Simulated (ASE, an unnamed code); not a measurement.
# C(111) slab, H on the bottom face (45 atoms): support functions against a reference

Wanted: errors and times of a linear-scaling basis for C(111) slab, H on the bottom face (45 atoms). A setting counts as converged where the r.m.s. difference of forces stays under 1 % of the r.m.s. force.

Main program and level: unnamed code; Kohn-Sham DFT, PBEsol, PAW (set soft_2), plane waves.

## (1) The starting structure

The cell holds 45 atoms: 36 C and 9 H. Cell: a = 7.567 Å, b = 7.567 Å, c = 15.664 Å, α = 90.0°, β = 90.0°, γ = 120.0°. It derives from C (diamond-structure). Diamond-structure C (a = 3.567 Å), (111) slab of 4 atomic planes, 3 x 3 surface cells, H on the broken bonds of the bottom face, 12 Å of vacuum; displaced by a Gaussian of 0.02 Å. Regions: slab, 36 atoms (36 C); hydrogen, 9 atoms (9 H). Vacuum lies along c.

Limits known from the start: Beside vacuum, support functions can miss their usual error bounds without a warning. The main run has no spin polarisation, so any moments at edges, vacancies or dangling bonds can't form in it. The electron count is odd and the run has no spin polarisation, so levels at the top are partly filled by construction. Sampling is at Γ alone, for a cell whose shortest periodic width is 7 Å.

## (2) Plane-wave single point

This run is the reference for what follows, at a cutoff of 420 eV.

input.yaml

```yaml
crystal:
  lattice:
    - [7.56675, 0.0, 0.0]
    - [-3.78337, 6.553, 0.0]
    - [0.0, 0.0, 15.66426]
  atoms:
    - { symbol: C, position: [0.44636, 0.89411, 0.48506] }
    - { symbol: C, position: [0.33013, 0.99984, 0.45354] }
    - { symbol: C, position: [0.22441, 0.78093, 0.61662] }
    - { symbol: C, position: [0.44432, 0.89064, 0.58362] }
    - { symbol: C, position: [0.44367, 0.55668, 0.4864] }
    - { symbol: C, position: [0.33834, 0.67126, 0.45353] }
    - { symbol: C, position: [0.22554, 0.44627, 0.61809] }
    - { symbol: C, position: [0.43979, 0.55433, 0.5863] }
    - { symbol: C, position: [0.78161, 0.89431, 0.48567] }
    - { symbol: C, position: [0.6683, 0.003, 0.45368] }
    - { symbol: C, position: [0.55575, 0.77645, 0.61779] }
    - { symbol: C, position: [0.78311, 0.8916, 0.58424] }
    - { symbol: C, position: [0.44091, 0.22001, 0.48537] }
    - { symbol: C, position: [0.33373, 0.33248, 0.45254] }
    - { symbol: C, position: [0.22365, 0.11292, 0.6168] }
    - { symbol: C, position: [0.44706, 0.22405, 0.58322] }
    - { symbol: C, position: [0.77819, 0.5553, 0.48589] }
    - { symbol: C, position: [0.66308, 0.66368, 0.45322] }
    - { symbol: C, position: [0.55408, 0.44885, 0.61616] }
    - { symbol: C, position: [0.77917, 0.55789, 0.58217] }
    - { symbol: C, position: [0.11372, 0.88816, 0.48429] }
    - { symbol: C, position: [0.99681, 0.00142, 0.45653] }
    - { symbol: C, position: [0.88697, 0.7803, 0.6177] }
    - { symbol: C, position: [0.11026, 0.88879, 0.58414] }
    - { symbol: C, position: [0.77414, 0.22403, 0.4857] }
    - { symbol: C, position: [0.65998, 0.33122, 0.45293] }
    - { symbol: C, position: [0.55018, 0.11225, 0.61639] }
    - { symbol: C, position: [0.77926, 0.21774, 0.58331] }
    - { symbol: C, position: [0.11209, 0.55497, 0.48538] }
    - { symbol: C, position: [0.99846, 0.65797, 0.45187] }
    - { symbol: C, position: [0.89008, 0.44207, 0.61641] }
    - { symbol: C, position: [0.11136, 0.5618, 0.58278] }
    - { symbol: C, position: [0.11189, 0.22426, 0.48512] }
    - { symbol: C, position: [0.00229, 0.32907, 0.45226] }
    - { symbol: C, position: [0.88779, 0.11244, 0.61547] }
    - { symbol: C, position: [0.11632, 0.22462, 0.58704] }
    - { symbol: H, position: [0.33269, 0.00112, 0.38419] }
    - { symbol: H, position: [0.33205, 0.66128, 0.38601] }
    - { symbol: H, position: [0.66741, 0.00017, 0.38469] }
    - { symbol: H, position: [0.33475, 0.33246, 0.38354] }
    - { symbol: H, position: [0.67231, 0.67048, 0.38479] }
    - { symbol: H, position: [0.99736, 0.99923, 0.38388] }
    - { symbol: H, position: [0.66585, 0.33299, 0.38092] }
    - { symbol: H, position: [0.00232, 0.66485, 0.38502] }
    - { symbol: H, position: [0.99836, 0.33118, 0.383] }
kpoints:
  mp_grid: { grid: [1, 1, 1] }
hamiltonian:
  xc: pbesol
scf:
  occupations: { method: gaussian, width: 0.05 }
output:
  forces: true
  populations: true
  dos:
    method: { smearing: { sigma: 0.1 } }
    de: 0.1
    projected:
      site_lists:
        C: [C]
        H: [H]
        slab: [0, 1, 2, 3, 4, 5, 6, 7, 8, 9, 10, 11, 12, 13, 14, 15, 16, 17, 18, 19, 20, 21, 22, 23, 24, 25, 26, 27, 28, 29, 30, 31, 32, 33, 34, 35]
        hydrogen: [36, 37, 38, 39, 40, 41, 42, 43, 44]
  eigenvalues: true
  write_density: true
  write_potential: true
  volumetric_format: npy
```

The run is started by

```console
> dft run input.yaml --threads 8 --pin off --max-ram 15872MiB --backend cpu --events-out ev --progress --plain --runs-dir out
```

Numbers of over 12 decimals in the logs are rounded to 6 here.

What it wrote:

```text
Engine: dft, x86_64-unknown-linux-gnu
Pseudopotentials: kind: paw
Pseudopotential: C, paw, valence charge 4, recommended cutoff 420 eV (normal), C.paw
Pseudopotential: H, paw, valence charge 1, recommended cutoff 420 eV (normal), H.paw
[... 3 lines on functional and potentials left out ...]
Crystal: 45 atoms, lattice volume = 776.711 Å³
Basis set: ecut = 420 eV, 15185 PW (Γ), exchange–correlation on 108×108×216 points (8 copies of the dense FFT grid, shifted against one another)
Bands: 122, of which v1, the nominal top of the filled ones, is band 77 counted from 1 (76 counted from 0)
Symmetry: 1 space group operations
Space group: P1 (ITA 1), of the structure as read, at distance tolerance 9.2e-5 Å
k-points: 1
[... 6 lines on functional and potentials left out ...]
Initial density: superposition of atomic densities (neutral atoms: chi_scale 0, normalization atom), corrected by the library's trained network
Initial wavefunctions: pseudopotential atomic-orbital guess
Functional: x = pbesol(κ = 0.804, μ = 0.123457), c = pbesol(β = 0.046)
SCF iter   1: F=—  HF=-8994.147013 eV  |F-HF|=—  |Δ(HF+E_count)|=         —  Δρ=1.75e-2  dr2=6.97e0  ethr=1.77e-3  ⟨swp⟩=8.0  Hψ=682  notcnv=0  defer=30
preconditioner: auto → LDOS  [metal: Δε(μ)=0.052 eV  Ē_g=14.782 eV  σ=0.050 eV  W_gap=0.49  n_scr=136 (ndim 8)  ℏωp=16.5 eV  f_vac=0.586  D(μ)=53.18/eV (n_scr^D=586)  β→1.0]
SCF iter   2: F=—  HF=-8993.531171 eV  |F-HF|=—  |Δ(HF+E_count)|=   6.16e-1  Δρ=1.24e-2  dr2=3.36e0  ethr=1.77e-3  ⟨swp⟩=3.0  Hψ=181  notcnv=0  defer=32
SCF iter   3: F=—  HF=-8993.458560 eV  |F-HF|=—  |Δ(HF+E_count)|=   7.26e-2  Δρ=8.18e-3  dr2=2.08e0  ethr=1.77e-3  ⟨swp⟩=2.0  Hψ=99  notcnv=0  defer=32
SCF iter   4: F=—  HF=-8993.385607 eV  |F-HF|=—  |Δ(HF+E_count)|=   7.30e-2  Δρ=5.53e-3  dr2=9.11e-1  ethr=1.36e-3  ⟨swp⟩=2.0  Hψ=99  notcnv=0  defer=32
SCF iter   5: F=—  HF=-8993.352994 eV  |F-HF|=—  |Δ(HF+E_count)|=   3.26e-2  Δρ=3.98e-3  dr2=4.23e-1  ethr=5.95e-4  ⟨swp⟩=3.0  Hψ=100  notcnv=0  defer=32
SCF iter   6: F=—  HF=-8993.332741 eV  |F-HF|=—  |Δ(HF+E_count)|=   2.03e-2  Δρ=3.11e-3  dr2=2.41e-1  ethr=2.76e-4  ⟨swp⟩=3.0  Hψ=151  notcnv=0  defer=33
SCF iter   7: F=—  HF=-8993.317623 eV  |F-HF|=—  |Δ(HF+E_count)|=   1.51e-2  Δρ=2.67e-3  dr2=1.21e-1  ethr=1.57e-4  ⟨swp⟩=2.0  Hψ=97  notcnv=0  defer=33
SCF iter   8: F=—  HF=-8993.312837 eV  |F-HF|=—  |Δ(HF+E_count)|=   4.79e-3  Δρ=2.22e-3  dr2=7.08e-2  ethr=7.90e-5  ⟨swp⟩=3.0  Hψ=105  notcnv=0  defer=33
SCF iter   9: F=—  HF=-8993.309436 eV  |F-HF|=—  |Δ(HF+E_count)|=   3.40e-3  Δρ=1.63e-3  dr2=3.32e-2  ethr=4.63e-5  ⟨swp⟩=2.0  Hψ=97  notcnv=0  defer=33
SCF iter  10: F=—  HF=-8993.307698 eV  |F-HF|=—  |Δ(HF+E_count)|=   1.74e-3  Δρ=1.02e-3  dr2=1.38e-2  ethr=2.17e-5  ⟨swp⟩=2.0  Hψ=94  notcnv=0  defer=33
[...]
SCF iter  16: F=—  HF=-8993.307001 eV  |F-HF|=—  |Δ(HF+E_count)|=   3.22e-7  Δρ=7.19e-5  dr2=6.75e-5  ethr=9.91e-8  ⟨swp⟩=2.0  Hψ=103  notcnv=0  defer=33
SCF iter  17: F=—  HF=-8993.307312 eV  |F-HF|=—  |Δ(HF+E_count)|=   3.11e-4  Δρ=4.28e-5  dr2=2.46e-5  ethr=4.41e-8  ⟨swp⟩=1.0  Hψ=122  notcnv=0  defer=33
SCF iter  18: F=—  HF=-8993.307314 eV  |F-HF|=—  |Δ(HF+E_count)|=   2.12e-6  Δρ=2.90e-5  dr2=1.20e-5  ethr=1.61e-8  ⟨swp⟩=2.0  Hψ=150  notcnv=0  defer=33
SCF iter  19: F=—  HF=-8993.307314 eV  |F-HF|=—  |Δ(HF+E_count)|=   1.81e-7  Δρ=1.89e-5  dr2=4.87e-6  ethr=7.82e-9  ⟨swp⟩=1.0  Hψ=89  notcnv=0  defer=33
SCF iter  20: F=—  HF=-8993.307314 eV  |F-HF|=—  |Δ(HF+E_count)|=   4.03e-8  Δρ=1.11e-5  dr2=1.68e-6  ethr=3.19e-9  ⟨swp⟩=1.0  Hψ=89  notcnv=0  defer=33
SCF iter  21: F=—  HF=-8993.307314 eV  |F-HF|=—  |Δ(HF+E_count)|=   8.07e-8  Δρ=7.74e-6  dr2=7.87e-7  ethr=1.10e-9  ⟨swp⟩=2.0  Hψ=95  notcnv=0  defer=33
SCF iter  22: F=—  HF=-8993.307314 eV  |F-HF|=—  |Δ(HF+E_count)|=   3.97e-8  Δρ=5.44e-6  dr2=4.26e-7  ethr=5.14e-10  ⟨swp⟩=2.0  Hψ=90  notcnv=0  defer=33
SCF iter  23: F=—  HF=-8993.307314 eV  |F-HF|=—  |Δ(HF+E_count)|=   8.78e-8  Δρ=4.13e-6  dr2=2.59e-7  ethr=2.79e-10  ⟨swp⟩=3.0  Hψ=163  notcnv=0  defer=33
SCF iter  24: F=—  HF=-8993.307314 eV  |F-HF|=—  |Δ(HF+E_count)|=   2.56e-8  Δρ=2.79e-6  dr2=1.33e-7  ethr=1.69e-10  ⟨swp⟩=1.0  Hψ=89  notcnv=0  defer=33
SCF iter  25: F=-8993.307314 eV  HF=-8993.307314 eV  |F-HF|=4.30e-8  |Δ(HF+E_count)|=   9.83e-9  Δρ=1.70e-6  dr2=6.22e-8  ethr=6.54e-11  ⟨swp⟩=36.0  Hψ=1584  notcnv=0
SCF 1 converged in 25 iterations: F = -8993.307314 eV  dr2 = 6.22e-8
  greatest PAW one-centre occupation: 0.655 electrons in one spin orbital (limit 2), on the C atom at site 34 (counted from 0), in its partial waves of l = 0
WARN: The output density's exchange-correlation potential varies sharply where the density is thin. Do not read a vacuum level from v_tot or v_xc, or from such a field of the output density. On a cell that repeats whose density bears no net charge and no dipole along the vacuum's axis use v_es (v_loc + v_h of the components); [...]
SCF converged after 25 iterations
Free energy (F): -8993.307314 eV
Harris-Foulkes:  -8993.307314 eV  (|F-HF|=4.30e-8)
Internal energy: -8993.183826 eV  (E = F + TS)
E sigma→0 (E₀):  -8993.245570 eV
Entropy (-TS):   -0.123488 eV (-2.744 meV/atom)
Fermi energy:    0.334849 eV
--- Per-component energies (eV) ---
  E_band       = -1235.672752
  E_kinetic    = 3403.117476
  E_local      = -61677.093625  (includes V_loc(G=0)·N_el)
  E_nonlocal   = 977.586281
  E_hartree    = 29273.957022
  E_xc         = -1796.377620
  E_vxc        = -2238.833824  (∫ρ·V_xc dr)
  E_paw        = -3435.406052  (= ΣΔE_a)
  E_vpaw       = -248.350881  (= ΣTr[D̂ρ^β])
  E_aug_tail   = -0.011719  (compensation charges beyond the density's cutoff)
  E_ewald      = 24260.284794
  E_core_change = 0.759618  (= ΣΔE_core)
  E_smearing   = -0.123488  (= −TS)
  E_closure    = -0.000000  (closes the sum)
  Σ components = -8993.307314   (vs F -8993.307314, Δ=0.00e0)
--- Forces (eV/Å), atoms counted from 1 ---
  atom   1  C      0.48738139    -0.84929453    -1.38872219
  atom   2  C      0.91380061     0.27427916     1.38006595
  atom   3  C      0.08012361    -0.16662196    -4.17621353
  atom   4  C      0.15259214     0.01163462     4.42455971
  atom   5  C      0.37974996    -0.35297155    -1.78893571
  atom   6  C     -0.88439556    -0.63726617     2.65942105
  atom   7  C     -1.49065336     0.16111361    -3.98197366
  atom   8  C      0.90765132     0.82020221     4.23596627
  atom   9  C     -0.92551226    -1.28534827    -0.93042106
  atom  10  C     -0.29093655     0.02498985     1.85363474
  atom  11  C     -0.24898928     0.63835264    -4.11360897
  atom  12  C     -1.17867268    -0.48519860     4.50365357
  atom  13  C     -0.08217970     0.70451935    -1.63112780
  atom  14  C     -0.54424210     0.37604087     2.46951327
[...]
atom  44  H     -0.02709363    -0.11575220    -2.28980408
  atom  45  H      0.13861945    -0.08179295    -0.81248892
  max |Σ_I F_I| component: 3.51e-4 eV/Å
--- Band table (eV) ---
  k-point 0: bands = ["-20.1460", "-17.6527", "-17.5689", "-17.5127", [... 106 levels ...], "8.1983", "8.2161", "8.2418", "8.2530", "8.2968", "8.5421", "8.5831", "8.7378", "8.7970", "8.8179", "8.8751", "8.8968"]
--- Löwdin populations: 45 sites ---
  site symbol       q [e]
     0      C      3.9504
     1      C      4.1437
     2      C      3.9667
[...]
44      H      0.8339
  spilling = 0.006461 (of n_electrons = 153.000000)
```

Elapsed: 7.1 s, on 8 threads of Intel Xeon Platinum 8259CL at 2.50GHz (Skylake/Cascade Lake), shared host; peak memory 0.78 GiB.

The program notes that the exchange-correlation potential is rough where the density is thin.

Read from the output:

- free energy: -8993.3073 eV
- free energy per atom: -199.8513 eV/atom
- SCF cycles: 25
- r.m.s. force component: 1.857 eV/Å
- longest force: 5.127 eV/Å
- Fermi energy: 0.3348 eV
- levels partly filled by over 2 per cent: 6
- spilling of the projection: 0.006461

Neighbours are counted within 1.85 Å (C-C), 1.34 Å (C-H).

Length of the force by element and coordination:

```
element  coordination  atoms  mean length of the force (eV/Å)  spread  least  most
      C           all     36                             3.31    1.25   1.29  5.13
      C             3      9                             4.19   0.107   3.96  4.31
      C             4     27                             3.02    1.32   1.29  5.13
      H           all      9                             1.12   0.573  0.435  2.29
```

Löwdin charges by element and coordination (they lack the spilled electrons, 0.022 e an atom on average):

| element | coordination | atoms | mean charge (e) | spread | least | most |
| --- | --- | --- | --- | --- | --- | --- |
| C | all | 36 | -0.0134 | 0.0779 | -0.156 | 0.077 |
| C | 3 | 9 | 0.0299 | 0.0146 | 0.0033 | 0.0615 |
| C | 4 | 27 | -0.0279 | 0.0848 | -0.156 | 0.077 |
| H | all | 9 | 0.164 | 0.0102 | 0.144 | 0.175 |

By region:

| region | atoms | mean length of the force (eV/Å) |
| --- | --- | --- |
| slab | 36 | 3.31 |
| hydrogen | 9 | 1.12 |

Density of states as counts of states in windows of 1 eV (from the Fermi level), total and the larger projections:

| from (eV) | to (eV) | total | slab | C p | C s | H s | hydrogen |
| --- | --- | --- | --- | --- | --- | --- | --- |
| -18 | -17 | 13.4 | 13.0 | 4.8 | 8.2 | 0.3 | 0.3 |
| -17 | -16 | 0.0 | 0.0 | 0.0 | 0.0 | 0.0 | 0.0 |
| -16 | -15 | 2.8 | 2.6 | 1.0 | 1.6 | 0.1 | 0.1 |
| -15 | -14 | 9.3 | 8.9 | 3.5 | 5.3 | 0.3 | 0.3 |
| -14 | -13 | 4.0 | 4.0 | 1.5 | 2.4 | 0.0 | 0.0 |
| -13 | -12 | 4.0 | 3.6 | 1.8 | 1.8 | 0.4 | 0.4 |
| -12 | -11 | 6.0 | 5.7 | 3.9 | 1.8 | 0.2 | 0.2 |
| -11 | -10 | 15.3 | 14.6 | 9.5 | 5.1 | 0.6 | 0.6 |
| -10 | -9 | 0.7 | 0.6 | 0.4 | 0.2 | 0.0 | 0.0 |
| -9 | -8 | 20.0 | 18.4 | 16.1 | 2.3 | 1.5 | 1.5 |
| -8 | -7 | 11.7 | 11.5 | 9.4 | 2.2 | 0.1 | 0.1 |
| -7 | -6 | 0.3 | 0.3 | 0.2 | 0.1 | 0.0 | 0.0 |
| -6 | -5 | 12.4 | 11.0 | 10.7 | 0.3 | 1.3 | 1.3 |
| -5 | -4 | 21.6 | 19.3 | 18.7 | 0.6 | 2.2 | 2.2 |
| -4 | -3 | 4.1 | 4.1 | 4.1 | 0.0 | 0.0 | 0.0 |
| -3 | -2 | 10.5 | 10.5 | 10.4 | 0.0 | 0.0 | 0.0 |
| -2 | -1 | 1.4 | 1.4 | 1.4 | 0.0 | 0.0 | 0.0 |
| -1 | 0 | 10.5 | 10.1 | 9.3 | 0.8 | 0.2 | 0.2 |
| 0 | 1 | 11.5 | 11.1 | 9.7 | 1.4 | 0.2 | 0.2 |
| 1 | 2 | 0.0 | 0.0 | 0.0 | 0.0 | 0.0 | 0.0 |
| 2 | 3 | 0.9 | 0.2 | 0.2 | 0.0 | 0.2 | 0.2 |
| 3 | 4 | 1.1 | 0.2 | 0.2 | 0.0 | 0.2 | 0.2 |
| 4 | 5 | 10.4 | 3.8 | 2.3 | 1.5 | 2.1 | 2.1 |

Between -21 and -18 eV lie 3 more states.

The levels nearest the highest filled one (over half full), pooled over k-points and spins:

```
level less the highest filled one (eV)  occupation
                                -0.577           2
                                -0.365           2
                               -0.0794        1.99
                               -0.0309        1.84
                               -0.0184        1.70
                                     0        1.40
                                0.0193       0.977
                                0.0248       0.854
                                0.0608       0.229
                                 0.111       0.009
                                 0.118       0.005
                                  3.00           0
```

Planar average of the electrostatic potential energy along the normal, with the Fermi level as zero, after a running mean with a triangular window 4 Å wide at its base:

```
height (Å)  potential energy (eV)
       0.0                   4.71
       0.4                   4.60
       0.9                   4.49
       1.3                   4.38
       1.7                   4.26
       2.2                   4.15
       2.6                   4.03
       3.0                   3.91
       3.5                   3.76
       4.1                   3.38
       4.5                   2.88
       4.9                   2.00
       5.4                   0.33
       5.8                  -2.11
       6.2                  -4.72
       6.7                  -7.16
       7.1                  -9.33
       7.5                 -10.72
       8.0                 -11.16
       8.4                 -11.06
       8.8                 -10.67
       9.3                  -9.55
       9.7                  -7.40
      10.2                  -4.54
      10.6                  -1.51
      11.0                   1.36
      11.5                   3.63
      12.0                   5.13
      12.5                   5.38
      12.9                   5.37
      13.3                   5.29
      13.8                   5.19
      14.2                   5.08
      14.6                   4.97
      15.1                   4.86
      15.5                   4.75
```

Electrostatic potential energy in the ca plane at fractional y = 0.000, with atoms of C and H within 0.2 Å of it. With pseudopotentials it is smooth inside the atoms' cores, unlike the true potential.

Ten even steps from '0' (-30 eV) to '9' (6 eV), each cell a mean:
```
99999999999999983230005888889999999999999999
99999999999999988774247887778999999999999999
99999999999999999887656776567999999999999999
99999999999999999988656775557899999999999999
99999999999999998886567887678999999999999999
99999999999999986550027888888999999999999999
99999999999999971000006888889999999999999999
99999999999999984230016888889999999999999999
99999999999999988874357887788999999999999999
99999999999999999887656776567999999999999999
99999999999999999988656775557899999999999999
99999999999999998886567887678999999999999999
99999999999999986551037888888999999999999999
99999999999999971010006888889999999999999999
99999999999999983220016888889999999999999999
99999999999999988873257887788999999999999999
99999999999999999887666776567999999999999999
99999999999999999988666776557999999999999999
99999999999999998887567887678999999999999999
99999999999999986662137888889999999999999999
99999999999999971020005888889999999999999999
```
Columns run along c (15.7 Å; values clipped at the 3rd and 97th percentile), rows up along a (7.6 Å). Atoms in or near the plane, at fractional coordinates: C at (0.45, 0.33), C at (0.45, 0.67), C at (0.46, 0.00), H at (0.38, 0.33), H at (0.38, 0.67), H at (0.38, 0.00).

Valence density in the ca plane at fractional y = 0.000, with atoms of C and H within 0.2 Å of it. It is the smooth field of the valence electrons, not physical close to the nuclei.

Values in e/Å³, 11 rows by 16 columns, each cell a mean:
```
0.0 0.0 0.0 0.0 0.0 0.1 0.9 1.4 0.4 0.3 0.2 0.0 0.0 0.0 0.0 0.0
0.0 0.0 0.0 0.0 0.0 0.0 0.2 0.7 0.5 1.1 0.5 0.0 0.0 0.0 0.0 0.0
0.0 0.0 0.0 0.0 0.0 0.1 0.4 1.0 0.4 0.6 0.3 0.0 0.0 0.0 0.0 0.0
0.0 0.0 0.0 0.0 0.0 0.2 1.6 1.6 0.3 0.1 0.1 0.0 0.0 0.0 0.0 0.0
0.0 0.0 0.0 0.0 0.0 0.1 0.5 1.1 0.4 0.5 0.2 0.0 0.0 0.0 0.0 0.0
0.0 0.0 0.0 0.0 0.0 0.0 0.1 0.7 0.5 1.1 0.5 0.0 0.0 0.0 0.0 0.0
0.0 0.0 0.0 0.0 0.0 0.1 0.8 1.3 0.3 0.4 0.2 0.0 0.0 0.0 0.0 0.0
0.0 0.0 0.0 0.0 0.0 0.2 1.4 1.6 0.3 0.2 0.1 0.0 0.0 0.0 0.0 0.0
0.0 0.0 0.0 0.0 0.0 0.0 0.3 0.8 0.4 0.8 0.4 0.0 0.0 0.0 0.0 0.0
0.0 0.0 0.0 0.0 0.0 0.0 0.2 0.7 0.4 0.9 0.4 0.0 0.0 0.0 0.0 0.0
0.0 0.0 0.0 0.0 0.0 0.2 1.2 1.5 0.3 0.2 0.1 0.0 0.0 0.0 0.0 0.0
```
Columns run along c (15.7 Å), rows up along a (7.6 Å). Atoms in or near the plane, at fractional coordinates: C at (0.45, 0.33), C at (0.45, 0.67), C at (0.46, 0.00), H at (0.38, 0.33), H at (0.38, 0.67), H at (0.38, 0.00).

Mean Löwdin charges: C -0.01, H +0.16 e (they miss 0.65 % of the electrons, so they add up to more than the cell's charge). Charges this small depend on the projection, at times even in sign. Within 0.4 eV of the Fermi level the largest share is C p (86 % of the projected weight). The potential slopes across the vacuum by 0.26 eV/Å: the slab bears a dipole, and with periodic images along the normal there is no flat vacuum level to read.

[end of part 1 of 2]

[Logs are printed without paths, hosts, clocks, repeated set-up lines and the standing remarks that a program may print on its own settings, such as how far it seeks lower states.]

[Hosts, paths, dates, database ids (printed as entryN), source tags and the programs' standing remarks are cut or masked in the printed files.]
